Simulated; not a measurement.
# Photoemission of the MXene Zr3N2, part 4 of 4

What would XPS and angle-resolved spectra of the MXene Zr3N2 look like?

DFT, PBEsol, plane-wave PAW, default files, scalar-relativistic (the session's first sound run).

So far. Step 3 (Bands by layer): The largest force component on a free atom is 0.000 eV/Å, so the atoms are at rest for these settings too. At the Fermi level the DOS is 5.62 states/eV a cell, and on the broadened curves Zr 4d holds 79 % of the total there. Step 4 (With spin–orbit coupling): Of the bands kept, 4 cross the Fermi level on this path (spinor bands, one electron each).

## 6. Constant-energy maps

System of this step: Zr3N2. The cell holds 5 atoms: 3 Zr and 2 N. Its edges and angles: a = 3.161 Å, b = 3.161 Å, c = 19.800 Å, α = 90.0°, β = 90.0°, γ = 120.0°. It derives from Zr3N2. How the cell was made: MXene sheet; termination: bare; lattice typed at the start. Regions: L1, 1 atom (1 Zr); L2, 1 atom (1 N); L3, 1 atom (1 Zr); in, 1 atom (1 N); rest, 1 atom (1 Zr). Vacuum lies along c.

Analysers record intensity over the zone at fixed energy, so the same weights are taken on a square grid of wave vectors.

Input file input.yaml:

```yaml
crystal:
  lattice:
    - [3.1606429408, 0.0, 0.0]
    - [-1.5803214704, 2.737197079, 0.0]
    - [0.0, 0.0, 19.8]
  atoms:
    - { symbol: Zr, position: [0.3333333333, 0.6666666667, 0.6332563419] }
    - { symbol: "N", position: [0.0, 0.0, 0.566414478] }
    - { symbol: Zr, position: [0.6666666667, 0.3333333333, 0.5] }
    - { symbol: "N", position: [0.3333333333, 0.6666666667, 0.433585522] }
    - { symbol: Zr, position: [0.0, 0.0, 0.3667436581] }
kpoints:
  mp_grid: { grid: [12, 12, 1] }
scf:
  occupations: { method: fermi_dirac, width: 0.05 }
  n_extra_bands: 6
hamiltonian:
  xc: pbesol
  pseudopotentials: { kind: paw }
output:
  forces: true
  write_potential: true
  volumetric_format: []
  eigenstates:
    kpoints:
      - [0.3143675, -0.2509589, 0.0]
      - [0.4000715, -0.293811, 0.0]
      - [0.4857756, -0.336663, 0.0]
      - [-0.4285203, -0.379515, 0.0]
      - [-0.3428163, -0.4223671, 0.0]
      - [-0.2571122, -0.4652191, 0.0]
      # [... 73 more points ...]
      - [-0.0857041, 0.042852, 0.0]
      - [0.0, 0.0, 0.0]
    e_range: [-3.0, 1.5]
    unfold:
      supercell_matrix: [[1, 0, 0], [0, 1, 0], [0, 0, 1]]
      layers:
        axis: 3
        edges: [0.176768, 0.424242, 0.469697, 0.530303, 0.575758, 0.823232]
```

On the command line:

```console
$ dft run input.yaml --threads 4 --pin off --max-ram 6144MiB --backend cpu --events-out ev --progress --plain --runs-dir out
```

Numbers of over 12 decimals in the logs are rounded to 6 here.

The program printed:

```text
[...]
Crystal: 5 atoms, lattice volume = 171.296 Å³
Basis set: ecut = 420 eV, 3307 PW (Γ), exchange–correlation on 48×48×270 points (8 copies of the dense FFT grid, shifted against one another)
Bands: 29, of which v1, the nominal top of the filled ones, is band 23 counted from 1 (22 counted from 0)
Symmetry: 12 space group operations
[...]
k-points: 19 of 144
[...]
SCF iter   1: F=—  HF=-13148.380870 eV  |F-HF|=—  |Δ(HF+E_count)|=         —  Δρ=5.61e-3  dr2=5.10e-1  ethr=1.77e-3  ⟨swp⟩=7.2  Hψ=2803  notcnv=0
[...]
SCF iter   8: F=-13148.330057 eV  HF=-13148.330057 eV  |F-HF|=5.67e-8  |Δ(HF+E_count)|=   3.42e-7  Δρ=5.14e-6  dr2=6.10e-8  ethr=2.17e-10  ⟨swp⟩=15.9  Hψ=5097  notcnv=0
SCF 1 converged in 8 iterations: F = -13148.330057 eV  dr2 = 6.10e-8
[...]
SCF converged after 8 iterations
Free energy (F): -13148.330057 eV
[...]
Internal energy: -13148.282071 eV  (E = F + TS)
E sigma→0 (E₀):  -13148.306064 eV
Entropy (-TS):   -0.047986 eV (-9.597 meV/atom)
Fermi energy:    4.221910 eV
[...]
--- Forces (eV/Å), atoms counted from 1 ---
  atom   1  Zr     0.00000000     0.00000000    -0.00038043
  atom   2  N      0.00000000    -0.00000000     0.00018239
  atom   3  Zr     0.00000000    -0.00000000     0.00000000
  atom   4  N     -0.00000000     0.00000000    -0.00018239
  atom   5  Zr     0.00000000    -0.00000000     0.00038043
  max |Σ_I F_I| component: 2.78e-17 eV/Å
--- Band table (eV; the first three rows and the last of 19) ---
  k-point 0: bands = [... 19 lower, 0.6399, 2.7467, 3.4572, 3.9603, 4.6084, 4.6084, 4.8308, 6.0000, ... 2 higher]
  k-point 1: bands = [... 19 lower, 0.5889, 2.8726, 3.3813, 3.9726, 4.1487, 4.7785, 5.1622, 5.4846, ... 2 higher]
  k-point 2: bands = [... 19 lower, 0.4720, 2.8756, 3.2865, 3.5601, 4.4912, 4.7842, 5.2726, 5.6019, ... 2 higher]
  k-point 18: bands = [... 19 lower, -0.5059, 3.9608, 4.1436, 4.2611, 4.2611, 6.0930, 6.0930, 6.4050, ... 2 higher]
```

Elapsed: 6.6 s, on 4 threads of Arm Neoverse V1, shared host; peak memory 0.53 GiB.

Numbers from this step:

```
free energy               : -13148.3301 eV
energy at zero smearing   : -13148.3061 eV
smearing term TS          : 0.04799 eV
work function, upper face : 4.509 eV
work function, lower face : 4.509 eV
```

A(k, E = +0.00 eV), top over kx and ky. Zero: Fermi level; centre [0, 0, 0]; axes [1, 0, 0], [0, 1, 0].

Ten even steps from '_' (0.09 eV⁻¹) to '@' (4.83 eV⁻¹):
```
__....__..::++______++::..__....__
__::++..##..__________..##..++::__
__..--..----__________----..--..__
__@@____..**##@@**@@##**..____@@__
..______..::::______::::..______..
**______@@____::__::____@@______**
**____....::..______..::....____**
--__::==__==__++..++__==__==::__--
%%::++....______________....++::%%
--__::==__==__++..++__==__==::__--
**____....::..______..::....____**
**______@@____::__::____@@______**
..______..::::______::::..______..
__@@____..**##@@**@@##**..____@@__
__..--..----__________----..--..__
__::++..##..__________..##..++::__
__....__..::++______++::..__....__
```
Columns: kx (Å⁻¹) from -1.36 to 1.36; rows upwards: ky (Å⁻¹) from -1.36 to 1.36.

A(k, E = -0.50 eV), top over kx and ky. Zero: Fermi level; centre [0, 0, 0]; axes [1, 0, 0], [0, 1, 0].

Ten even steps from '_' (0.16 eV⁻¹) to '@' (3.75 eV⁻¹):
```
%%________..____::____..________%%
--..==________::**::________==..--
####____..____::++::____..____####
==________::..______..::________==
__::++::__++++******++++__::++::__
__::**==__--==**__**==--__==**::__
____..____@@..--__--..@@____..____
________@@..__________..@@________
__--**__..__--______--__..__**--__
________@@..__________..@@________
____..____@@..--__--..@@____..____
__::**==__--==**__**==--__==**::__
__::++::__++++******++++__::++::__
==________::..______..::________==
####____..____::++::____..____####
--..==________::**::________==..--
%%________..____::____..________%%
```
Columns: kx (Å⁻¹) from -1.36 to 1.36; rows upwards: ky (Å⁻¹) from -1.36 to 1.36.

In the map at +0.00 eV the intensity peaks 1.47 Å⁻¹ from the map's centre (the map runs past the first zone), and 26 % of the points pass 30 % of that peak; the grid step of 0.17 Å⁻¹ is coarse against sharp contours.

## 7. Spin texture

This step: DFT, PBEsol, plane-wave PAW, default files, with spin-orbit coupling.

Spinor states on a small grid round the zone centre. With an inversion centre and no moments every level is a pair of opposite spins, so no net spin is expected.

Input file input.yaml:

```yaml
crystal:
  lattice:
    - [3.1606429408, 0.0, 0.0]
    - [-1.5803214704, 2.737197079, 0.0]
    - [0.0, 0.0, 19.8]
  atoms:
    - { symbol: Zr, position: [0.3333333333, 0.6666666667, 0.6332563419] }
    - { symbol: "N", position: [0.0, 0.0, 0.566414478] }
    - { symbol: Zr, position: [0.6666666667, 0.3333333333, 0.5] }
    - { symbol: "N", position: [0.3333333333, 0.6666666667, 0.433585522] }
    - { symbol: Zr, position: [0.0, 0.0, 0.3667436581] }
kpoints:
  mp_grid: { grid: [12, 12, 1] }
  band_path:
    path:
      - [-0.2012128, -0.073649, 0.0]
      - [-0.1509096, -0.0988006, 0.0]
      - [-0.1006064, -0.1239522, 0.0]
      - [-0.0503032, -0.1491038, 0.0]
      - [0.0, -0.1742554, 0.0]
      - [0.0503032, -0.199407, 0.0]
      # [... 73 more points ...]
      - [0.1509096, 0.0988006, 0.0]
      - [0.2012128, 0.073649, 0.0]
    npoints: 1
scf:
  occupations: { method: fermi_dirac, width: 0.05 }
  n_extra_bands: 16
hamiltonian:
  xc: pbesol
  pseudopotentials: { kind: paw_fr }
output:
  forces: true
  write_potential: true
  volumetric_format: []
  fatbands: true
magnetization:
  noncollinear: true
  spin_orbit: true
```

The program printed:

```text
[...]
Crystal: 5 atoms, lattice volume = 171.296 Å³
Basis set: ecut = 420 eV, 3307 PW (Γ), exchange–correlation on 48×48×270 points (8 copies of the dense FFT grid, shifted against one another)
Bands: 62, of which v1, the nominal top of the filled ones, is band 46 counted from 1 (45 counted from 0)
Symmetry: 12 space group operations + 12 with time reversal
[...]
k-points: 19 of 144
Projection manifold: j_resolved (fully-relativistic pseudo-atomic orbitals)
[...]
SCF iter   1: F=—  HF=-13157.082662 eV  |F-HF|=—  |Δ(HF+E_count)|=         —  Δρ=8.48e-2  dr2=4.16e1  dr2_m=0.00e0 (ungated)  ethr=3.10e-3  |M|=0.00e0 ∫|m|=0.00e0 μB  |m|>n=0.0e0 m-floor=0.0e0 τ_xc=0.0e0  β_m=1.00  ⟨swp⟩=8.9  Hψ=3365  notcnv=0  defer=24
[...]
SCF iter  10: F=-13150.842402 eV  HF=-13150.842402 eV  |F-HF|=6.43e-8  |Δ(HF+E_count)|=   7.16e-8  Δρ=4.87e-6  dr2=3.17e-8  dr2_m=0.00e0 (ungated)  ethr=2.17e-10  |M|=0.00e0 ∫|m|=0.00e0 μB  |m|>n=0.0e0 m-floor=0.0e0 τ_xc=0.0e0  ⟨swp⟩=22.6  Hψ=6094  notcnv=0
SCF 1 converged in 10 iterations: F = -13150.842402 eV  dr2 = 3.17e-8
[...]
SCF converged after 10 iterations
Magnetization: |M| = 0.0000 μB,  M = (+0.0000, +0.0000, +0.0000) μB
Absolute magnetization: 0.0000 μB (∫|m|)
  site 0: m = (+0.0000, +0.0000, +0.0000) μB, |m| = 0.0000 μB  (R = 0.93 Å)
  site 1: m = (+0.0000, +0.0000, +0.0000) μB, |m| = 0.0000 μB  (R = 0.93 Å)
  site 2: m = (+0.0000, +0.0000, +0.0000) μB, |m| = 0.0000 μB  (R = 0.93 Å)
  site 3: m = (+0.0000, +0.0000, +0.0000) μB, |m| = 0.0000 μB  (R = 0.93 Å)
  site 4: m = (+0.0000, +0.0000, +0.0000) μB, |m| = 0.0000 μB  (R = 0.93 Å)
Free energy (F): -13150.842402 eV
[...]
Internal energy: -13150.794520 eV  (E = F + TS)
E sigma→0 (E₀):  -13150.818461 eV
Entropy (-TS):   -0.047881 eV (-9.576 meV/atom)
Fermi energy:    4.221565 eV
[...]
--- Forces (eV/Å), atoms counted from 1 ---
  atom   1  Zr    -0.00000000     0.00000000    -0.00391000
  atom   2  N      0.00000000    -0.00000000     0.00353179
  atom   3  Zr     0.00000000    -0.00000000     0.00000000
  atom   4  N     -0.00000000     0.00000000    -0.00353179
  atom   5  Zr     0.00000000    -0.00000000     0.00391000
  max |Σ_I F_I| component: 9.25e-18 eV/Å
--- Band table (eV; the first three rows and the last of 19) ---
  k-point 0: bands = [... 42 lower, 3.4579, 3.4579, 3.9601, 3.9601, 4.5727, 4.5727, 4.6443, 4.6443, ... 12 higher]
  k-point 1: bands = [... 42 lower, 3.3820, 3.3820, 3.9714, 3.9714, 4.1490, 4.1490, 4.7789, 4.7789, ... 12 higher]
  k-point 2: bands = [... 42 lower, 3.2868, 3.2868, 3.5604, 3.5604, 4.4914, 4.4914, 4.7834, 4.7834, ... 12 higher]
  k-point 18: bands = [... 42 lower, 4.1402, 4.1402, 4.2378, 4.2378, 4.2900, 4.2900, 6.0752, 6.0752, ... 12 higher]
```

Elapsed: 1.9 min, on 4 threads; peak memory 1.4 GiB.

This step gave:

```
free energy               : -13150.8424 eV
energy at zero smearing   : -13150.8185 eV
smearing term TS          : 0.04788 eV
work function, upper face : 4.510 eV
work function, lower face : 4.510 eV
```

The spin that the program lists for each member of a degenerate pair is arbitrary, and the pair's sum vanishes, so no texture is drawn.

## 8. Summary of results

```json
{
  "work function": "4.51 eV",
  "Zr 4d centre of the filled part above −10 eV, from the plotted curve, layer 1": "-2.34 eV",
  "Zr 4d centre of the filled part above −10 eV, from the plotted curve, layer 3": "-3.99 eV"
}
```

**Reading.** The Fermi level of the MXene Zr3N2 lies 4.51 eV below the vacuum. A full set of core levels wasn't obtained: the program found some holes in another magnetic state than the cell without them, and gave no levels for those. At 1486.7 eV the valence spectrum has its highest listed peaks within 13 eV at 0.3 eV (Zr 4d), 1.4 eV (Zr 4d) and 5.0 eV (Zr 4d), and the deeper Zr 4p line at 27.0 eV is higher still (without the spin–orbit splitting that a measurement shows). The shell named is the one with most of the intensity, cross sections included, not always the one with most states there. With spin-orbit coupling on, the work function stays within 0.02 eV. Small or evenly spaced maxima in the DOS and spectra can be ripples of the k-mesh.

[Logs are printed without paths, hosts, clocks, repeated set-up lines and the standing remarks that a program may print on its own settings, such as how far it seeks lower states.]

[Hosts, paths, dates, database ids (printed as entryN), source tags and the programs' standing remarks are cut or masked in the printed files.]

[Maps of the electrostatic potential energy from the program leave out the sawtooth potential of an applied field or a dipole correction, so their vacuum need not be flat; work functions include it.]
